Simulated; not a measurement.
## Transmission past a defect: armchair SiC nanoribbon (N = 6, F edges), B in place of one edge or surface C

Aim: how much does this defect scatter, and at which energies?

Method: DFT PBE, plane waves, PAW; relaxation of a wire's period, in the first sound run; inputs show where later runs differ.

Most raw output is cut from this account.

### Step 1. Starting point

The cell holds 16 atoms: 6 Si, 6 C and 4 F. Its edges and angles: a = 17.661 Å, b = 7.000 Å, c = 5.370 Å, α = 90.0°, β = 90.0°, γ = 90.0°. Vacuum lies along a and b. The structure's axis is c.

### Step 2. Relaxing the period

Band widths follow the bond lengths, so the wire is relaxed first. The atoms and the third cell vector are free; the box across stays fixed as vacuum. A Fermi-Dirac smearing is set since the result may be a metal. The pressure printed is a third of the stress's trace over the whole box, vacuum included; only the stress along the axis is relaxed.

Input file input.yaml:

```yaml
crystal:
  lattice:
    - [17.661, 0.0, 0.0]
    - [0.0, 7.0, 0.0]
    - [0.0, 0.0, 5.37]
  atoms:
    - { symbol: Si, position: [0.280557311, 0.5, 0.0] }
    - { symbol: Si, position: [0.456106315, 0.5, 0.0] }
    - { symbol: Si, position: [0.631655318, 0.5, 0.0] }
    - { symbol: C, position: [0.280557311, 0.5, 0.333333333] }
    - { symbol: C, position: [0.456106315, 0.5, 0.333333333] }
    - { symbol: C, position: [0.631655318, 0.5, 0.333333333] }
    - { symbol: F, position: [0.801810357, 0.5, 0.343575419] }
    - { symbol: F, position: [0.215339386, 0.5, 0.45716946] }
    - { symbol: Si, position: [0.368331813, 0.5, 0.5] }
    - { symbol: Si, position: [0.543880816, 0.5, 0.5] }
    - { symbol: Si, position: [0.71942982, 0.5, 0.5] }
    - { symbol: C, position: [0.368331813, 0.5, 0.833333333] }
    - { symbol: C, position: [0.543880816, 0.5, 0.833333333] }
    - { symbol: C, position: [0.71942982, 0.5, 0.833333333] }
    - { symbol: F, position: [0.198176774, 0.5, 0.843575419] }
    - { symbol: F, position: [0.784647745, 0.5, 0.95716946] }
kpoints:
  mp_grid: { grid: [1, 1, 15] }
scf:
  occupations: { method: fermi_dirac, width: 0.05 }
hamiltonian:
  xc: pbe
relax:
  cell: { fix: [a, b, alpha, beta, gamma] }
  max_steps: 60
```

On the command line:

```bash
$ dft run input.yaml --threads 4 --pin off --max-ram 16384MiB --backend cpu --events-out ev --progress --plain --runs-dir out
```

The job ended after 53 s (4 threads of Arm Neoverse V2, shared host; peak memory 1.1 GiB).

The steps of the relaxation:

| step | energy less that of the first step (eV) | largest force component (eV/Å) | pressure (GPa) | volume (Å³) |
| --- | --- | --- | --- | --- |
| 1 | 0.0000 | 2.9830 | 0.23 | 663.88 |
| 2 | -0.8071 | 1.3924 | -0.19 | 674.64 |
| 3 | -0.9436 | 0.5807 | 0.02 | 675.08 |
| 4 | -1.0201 | 0.0887 | 0.10 | 677.61 |
| 5 | -1.0213 | 0.0207 | 0.09 | 677.54 |
| 6 | -1.0214 | 0.0036 | 0.08 | 677.44 |
| 7* | -1.0349 | 0.0029 | 0.12 | 677.44 |
| 8 | -1.0346 | 0.0025 | 0.09 | 677.89 |
| 9* | -1.0350 | 0.0025 | 0.10 | 677.89 |

Relaxation steps marked * repeat the geometry before them on a plane-wave basis chosen anew for their cell, so energy and pressure can jump there.

Forces are held to the 4 operations that the run works with; a distortion that breaks them can't arise in this run.

| cell as run | before | after | change |
| --- | --- | --- | --- |
| c (Å) | 5.370 | 5.483 | +2.1 % |

The atoms that moved most (Å, along periodic axes as changes of fractional coordinates times the final cell, across vacuum about the mean position):

| atom | dx | dy | dz | length |
| --- | --- | --- | --- | --- |
| F15 | 0.106 | 0.000 | 0.263 | 0.284 |
| F7 | -0.106 | 0.000 | 0.263 | 0.284 |
| F16 | 0.032 | 0.000 | -0.141 | 0.144 |
| F8 | -0.032 | 0.000 | -0.141 | 0.144 |
| Si11 | -0.111 | 0.000 | 0.033 | 0.115 |
| Si1 | 0.111 | 0.000 | 0.033 | 0.115 |
| C4 | 0.065 | 0.000 | -0.037 | 0.074 |
| C14 | -0.065 | 0.000 | -0.037 | 0.074 |

The relaxed structure:

```cif
data_structure
_symmetry_space_group_name_H-M 'P 1'
_symmetry_Int_Tables_number 1
_cell_length_a 17.6610
_cell_length_b 7.0000
_cell_length_c 5.4833
_cell_angle_alpha 90.000
_cell_angle_beta 90.000
_cell_angle_gamma 90.000
_cell_volume 677.89
loop_
_atom_site_label
_atom_site_type_symbol
_atom_site_fract_x
_atom_site_fract_y
_atom_site_fract_z
_atom_site_occupancy
Si1 Si 0.28683 0.50000 0.00596 1
Si2 Si 0.45698 0.50000 0.99583 1
Si3 Si 0.62997 0.50000 0.99816 1
C4 C 0.28422 0.50000 0.32663 1
C5 C 0.45641 0.50000 0.32462 1
C6 C 0.63023 0.50000 0.32643 1
F7 F 0.79579 0.50000 0.39160 1
F8 F 0.21353 0.50000 0.43152 1
Si9 Si 0.37002 0.50000 0.49816 1
Si10 Si 0.54300 0.50000 0.49583 1
Si11 Si 0.71316 0.50000 0.50596 1
C12 C 0.36976 0.50000 0.82643 1
C13 C 0.54358 0.50000 0.82462 1
C14 C 0.71577 0.50000 0.82663 1
F15 F 0.20420 0.50000 0.89160 1
F16 F 0.78646 0.50000 0.93152 1
```

Numbers from this step:

```yaml
cell_length_along_the_wire: 5.483 Å
```

The cell's length comes to 5.483 Å with spin left out.

### Step 3. The perfect wire

This step: DFT PBE, plane waves, PAW; channels and complex bands of a perfect wire.

At the relaxed period the Bloch states of the perfect wire are found at each energy: those that move forward count the open channels, and those that decay describe how a disturbance dies away inside the wire itself. An energy step of 0.035 eV is under the 0.039 eV that the program asks for its thermal average at 300 K.

Input file input.yaml:

```yaml
crystal:
  lattice:
    - [17.661, 0.0, 0.0]
    - [0.0, 7.0, 0.0]
    - [0.0, 0.0, 5.4833418176]
  atoms:
    - { symbol: Si, position: [0.286826945, 0.5, 0.005958195] }
    - { symbol: Si, position: [0.456984361, 0.5, 0.995825763] }
    - { symbol: Si, position: [0.629965512, 0.5, 0.998157228] }
    - { symbol: C, position: [0.284218983, 0.5, 0.326632305] }
    - { symbol: C, position: [0.456410675, 0.5, 0.324622499] }
    - { symbol: C, position: [0.630230949, 0.5, 0.326433031] }
    - { symbol: F, position: [0.795786826, 0.5, 0.391597127] }
    - { symbol: F, position: [0.213525952, 0.5, 0.43151873] }
    - { symbol: Si, position: [0.370021619, 0.5, 0.498157228] }
    - { symbol: Si, position: [0.54300277, 0.5, 0.495825763] }
    - { symbol: Si, position: [0.713160186, 0.5, 0.505958195] }
    - { symbol: C, position: [0.369756182, 0.5, 0.826433031] }
    - { symbol: C, position: [0.543576456, 0.5, 0.824622499] }
    - { symbol: C, position: [0.715768148, 0.5, 0.826632305] }
    - { symbol: F, position: [0.204200305, 0.5, 0.891597127] }
    - { symbol: F, position: [0.786461179, 0.5, 0.93151873] }
kpoints:
  mp_grid: { grid: [1, 1, 15] }
scf:
  occupations: { method: fermi_dirac, width: 0.05 }
hamiltonian:
  xc: pbe
output:
  transmission:
    e_range: [-1.26, 1.26]
    de: 0.035
    kmesh: [1, 1]
    reduced_basis: true
    leads: [[0, 0]]
basis:
  ecutwfc: "350 eV"
```

Run time: 6.1 min. Hardware: 4 threads; peak memory 2.1 GiB.

Numbers from this step:

- channels at the energy nearest the Fermi level, one spin: 0
- conductance of the lead as this run defines it: 3.34e-17 G₀
- slowest decay in the lead at the energy nearest the Fermi level: 0.1987 Å⁻¹
- band gap: 2.001 eV

Open channels of the lead, one spin against energy, zero at the Fermi level:

energy (eV), open channels of the lead, one spin and a bar:
```
    -1.26       2.00 ##############################
    -1.19       2.00 ##############################
    -1.12       1.00 ###############
    -1.05       1.00 ###############
    -0.98       0.00 
    -0.91       0.00 
    -0.84       0.00 
    -0.77       0.00 
    -0.70       0.00 
    -0.63       0.00 
    -0.59       0.00 
    -0.53       0.00 
    -0.46       0.00 
    -0.39       0.00 
    -0.32       0.00 
    -0.24       0.00 
    -0.17       0.00 
    -0.10       0.00 
    -0.04       0.00 
     0.00       0.00 
     0.04       0.00 
     0.10       0.00 
     0.17       0.00 
     0.24       0.00 
     0.32       0.00 
     0.39       0.00 
     0.46       0.00 
     0.53       0.00 
     0.59       0.00 
     0.63       0.00 
     0.70       0.00 
     0.77       0.00 
     0.84       0.00 
     0.91       0.00 
     0.98       0.00 
     1.05       1.00 ###############
     1.12       1.00 ###############
     1.19       2.00 ##############################
     1.26       2.00 ##############################
```

The slowest values at each energy, most degenerate partners merged, listed up to 1.5 1/Å. Im kz of the slowest decaying states against energy, zero at the Fermi level:

| energy (eV) | decay 1 (Å⁻¹) | decay 2 (Å⁻¹) | decay 3 (Å⁻¹) | decay 4 (Å⁻¹) |
| --- | --- | --- | --- | --- |
| -1.26 | 0.210 | 0.381 | 0.397 | 0.418 |
| -1.16 | 0.223 | 0.383 | 0.400 | 0.433 |
| -1.05 | 0.0886 | 0.242 | 0.385 | 0.402 |
| -0.94 | 0.127 | 0.148 | 0.284 | 0.386 |
| -0.84 | 0.153 | 0.190 | 0.360 | 0.387 |
| -0.77 | 0.166 | 0.200 | 0.387 | 0.405 |
| -0.67 | 0.182 | 0.207 | 0.387 | 0.406 |
| -0.56 | 0.193 | 0.211 | 0.387 | 0.406 |
| -0.46 | 0.202 | 0.212 | 0.386 | 0.405 |
| -0.35 | 0.209 | 0.211 | 0.385 | 0.404 |
| -0.24 | 0.209 | 0.213 | 0.384 | 0.402 |
| -0.14 | 0.205 | 0.216 | 0.382 | 0.400 |
| -0.04 | 0.201 | 0.217 | 0.380 | 0.397 |
| 0.00 | 0.199 | 0.216 | 0.379 | 0.396 |
| 0.04 | 0.197 | 0.216 | 0.378 | 0.395 |
| 0.14 | 0.190 | 0.214 | 0.375 | 0.392 |
| 0.24 | 0.182 | 0.210 | 0.372 | 0.388 |
| 0.35 | 0.172 | 0.205 | 0.369 | 0.383 |
| 0.46 | 0.160 | 0.197 | 0.364 | 0.377 |
| 0.56 | 0.146 | 0.188 | 0.360 | 0.371 |
| 0.67 | 0.129 | 0.176 | 0.355 | 0.364 |
| 0.77 | 0.108 | 0.160 | 0.349 | 0.357 |
| 0.84 | 0.0900 | 0.148 | 0.345 | 0.351 |
| 0.94 | 0.0490 | 0.125 | 0.339 | 0.342 |
| 1.05 | 0.0917 | 0.302 | 0.331 | 0.331 |
| 1.16 | 0.0221 | 0.256 | 0.319 | 0.323 |
| 1.26 | 0.201 | 0.304 | 0.305 | 0.315 |

By hand: a barrier of this wire, of length L, would pass T ∝ exp(−2κL) at this energy; with κ = 0.199 Å⁻¹ one decade takes ln 10 / (2κ) = 5.79 Å.

At the computed energy nearest the Fermi level there are 0 channels a spin, and the thermal average gives 3.3e-17 G₀; the gap is 2.00 eV.

### Step 4. Relaxing the junction

This step: DFT PBE, plane waves, PAW; relaxation of a junction in a wire, ends held.

System of this step: armchair SiC nanoribbon (N = 6, F edges), B in place of one edge or surface C. The cell holds 112 atoms: 42 Si, 41 C, 28 F and 1 B. Cell: a = 17.661 Å, b = 7.000 Å, c = 38.383 Å, α = 90.0°, β = 90.0°, γ = 90.0°. Regions: held atoms, 64 atoms (24 Si, 24 C and 16 F); free atoms, 48 atoms (18 Si, 17 C, 12 F and 1 B). Vacuum lies along a and b. The structure's axis is c.

48 atoms at the defect are free to relax, while 64 stay where the perfect wire has them, so that the ends still repeat as a lead. The cutoff is set under the files' recommended one to save time.

Input file input.yaml:

```yaml
crystal:
  lattice:
    - [17.661, 0.0, 0.0]
    - [0.0, 7.0, 0.0]
    - [0.0, 0.0, 38.383392723]
  atoms:
    - { symbol: Si, position: [0.286826945, 0.5, 0.000851171] }
    - { symbol: Si, position: [0.456984361, 0.5, 0.99940368] }
    - { symbol: Si, position: [0.629965512, 0.5, 0.999736747] }
    - { symbol: C, position: [0.284218983, 0.5, 0.046661758] }
    - { symbol: C, position: [0.456410675, 0.5, 0.046374643] }
    - { symbol: C, position: [0.630230949, 0.5, 0.04663329] }
    - { symbol: F, position: [0.795786826, 0.5, 0.055942447] }
    - { symbol: F, position: [0.213525952, 0.5, 0.061645533] }
    - { symbol: Si, position: [0.370021619, 0.5, 0.071165318] }
    - { symbol: Si, position: [0.54300277, 0.5, 0.070832252] }
    - { symbol: Si, position: [0.713160186, 0.5, 0.072279742] }
    - { symbol: C, position: [0.369756182, 0.5, 0.118061862] }
    - { symbol: C, position: [0.543576456, 0.5, 0.117803214] }
    - { symbol: C, position: [0.715768148, 0.5, 0.118090329] }
    - { symbol: F, position: [0.204200305, 0.5, 0.127371018] }
    - { symbol: F, position: [0.786461179, 0.5, 0.133074104] }
    - { symbol: Si, position: [0.286826945, 0.5, 0.143708314] }
    - { symbol: Si, position: [0.456984361, 0.5, 0.142260823] }
    - { symbol: Si, position: [0.629965512, 0.5, 0.14259389] }
    - { symbol: C, position: [0.284218983, 0.5, 0.189518901] }
    - { symbol: C, position: [0.456410675, 0.5, 0.189231786] }
    - { symbol: C, position: [0.630230949, 0.5, 0.189490433] }
    - { symbol: F, position: [0.795786826, 0.5, 0.19879959] }
    - { symbol: F, position: [0.213525952, 0.5, 0.204502676] }
    - { symbol: Si, position: [0.370021619, 0.5, 0.214022461] }
    - { symbol: Si, position: [0.54300277, 0.5, 0.213689395] }
    - { symbol: Si, position: [0.713160186, 0.5, 0.215136885] }
    - { symbol: C, position: [0.369756182, 0.5, 0.260919004] }
    - { symbol: C, position: [0.543576456, 0.5, 0.260660357] }
    - { symbol: C, position: [0.715768148, 0.5, 0.260947472] }
[... 76 atom lines left out ...]
    - { symbol: Si, position: [0.713160186, 0.5, 0.929422599] }
    - { symbol: C, position: [0.369756182, 0.5, 0.975204719] }
    - { symbol: C, position: [0.543576456, 0.5, 0.974946071] }
    - { symbol: C, position: [0.715768148, 0.5, 0.975233186] }
    - { symbol: F, position: [0.204200305, 0.5, 0.984513875] }
    - { symbol: F, position: [0.786461179, 0.5, 0.990216961] }
magnetization:
  spin_polarized: true
kpoints:
  mp_grid: { grid: [1, 1, 1] }
scf:
  occupations: { method: fermi_dirac, width: 0.1 }
hamiltonian:
  xc: pbe
relax:
  constraints:
    - { sites: [0, 1, 2, 3, 4, 5, 6, 7, 8, 9, 10, 11, 12, 13, 14, 15, 16, 17, 18, 19, 20, 21, 22, 23, 24, 25, 26, 27, 28, 29, 30, 31, 80, 81, 82, 83, 84, 85, 86, 87, 88, 89, 90, 91, 92, 93, 94, 95, 96, 97, 98, 99, 100, 101, 102, 103, 104, 105, 106, 107, 108, 109, 110, 111] }
  f_tol: 0.06
  max_steps: 35
basis:
  ecutwfc: "350 eV"
```

Elapsed: 4.9 min, on 4 threads; peak memory 6.6 GiB; 19 min of CPU time.

Relaxation path:

| step | energy less that of the first step (eV) | largest force component (eV/Å) |
| --- | --- | --- |
| 1 | 0.0000 | 3.5460 |
| 2 | -0.4643 | 2.0686 |
| 3 | -0.5319 | 2.7658 |
| 4 | -0.6402 | 0.0770 |
| 5 | -0.6413 | 0.0123 |

Forces are held to the 2 operations that the run works with; a distortion that breaks them can't arise in this run.

The atoms that moved most (Å):

| atom | dx | dy | dz | length |
| --- | --- | --- | --- | --- |
| B62 | 0.278 | 0.000 | 0.051 | 0.282 |
| F64 | 0.273 | 0.000 | -0.006 | 0.273 |
| F55 | 0.087 | 0.000 | -0.220 | 0.236 |
| Si59 | 0.132 | 0.000 | -0.106 | 0.169 |
| F48 | 0.058 | 0.000 | -0.113 | 0.127 |
| Si58 | 0.085 | 0.000 | 0.002 | 0.085 |
| C54 | 0.075 | 0.000 | -0.029 | 0.081 |
| Si67 | 0.072 | 0.000 | 0.033 | 0.079 |

Numbers from this step:

- energy at zero smearing: -59736.1035 eV
- total moment: 0.8830 μB
- absolute moment: 0.9752 μB

The largest force component on a free atom ends at 0.012 eV/Å, under the limit of 0.06. B ends nearest to F at 1.35 Å, Si at 1.92 Å and Si at 1.95 Å.

[end of part 1 of 2]

[Logs are printed without paths, hosts, clocks, repeated set-up lines and the standing remarks that a program may print on its own settings, such as how far it seeks lower states.]

[Hosts, paths, dates, database ids (printed as entryN), source tags and the programs' standing remarks are cut or masked in the printed files.]
